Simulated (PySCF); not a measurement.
Gas-phase reaction: C6H6 + 3 C2H6 ⇌ 6 C2H4

Method: PySCF energies plus ideal-gas RRHO corrections (1 bar). Table values come from the NASA 1993 polynomials. † marks an energy on the PBE0/def2-TZVP geometry and frequencies. CCSD(T) freezes the core. All species are closed-shell singlets. CCSD(T) isn't extrapolated to the basis-set limit.

CCSD(T)/def2-SVP† gives ΔH°(298 K) = 508.0 kJ.

Task: What does HF/def2-TZVP† give, and where does the table lie?

Result: HF/def2-TZVP†: 420.4 kJ. Table: 483.7 kJ.
